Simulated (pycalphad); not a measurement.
CALPHAD calculation (pycalphad, COST 507 light-alloy database (1999)), 1 atm. No gas phase is included, though pure Mg would boil below 1327 °C. The database dates from 1999; later assessments differ in places, in temperatures and in the compounds included. Kinetics are ignored, which matters at the lower temperatures.

Molar enthalpy of Mg-8.15Al-10.2Li (at.%) in equilibrium (SER reference):

| T (°C) | H (kJ/mol) | phases |
|---|---|---|
| 1327 | 46.57 | liquid |
| 1247 | 43.88 | liquid |
| 1167 | 41.20 | liquid |
| 1087 | 38.51 | liquid |
| 1007 | 35.83 | liquid |
| 927 | 33.14 | liquid |
| 847 | 30.46 | liquid |
| 767 | 27.78 | liquid |
| 687 | 25.09 | liquid |
| 647 | 23.75 | liquid |
| 607 | 22.43 | liquid |
| 527 | 15.49 | hcp + liquid |
| 447 | 11.58 | hcp + liquid |
| 407 | 9.79 | hcp + ALLI |
| 367 | 7.78 | hcp + ALLI |
| 287 | 4.30 | hcp + ALLI |
| 207 | 1.48 | hcp + ALLI |
| 127 | -0.87 | hcp + ALLI |

Cooling from 607 °C to 407 °C, across the freezing range, releases 12.6 kJ/mol, or 556 J/g. The slope is 33 J/(mol K) in the liquid and 50 J/(mol K) just below the solidus, where it includes any heat of precipitation. Liquidus 581 °C, solidus 417 °C. Changes were sought between steps of 40 K, so a narrower field can be missed.

Database names, with the compositions (at.%) that they take in these runs: ALLI: Li 49 Al 48 Mg 1-3.
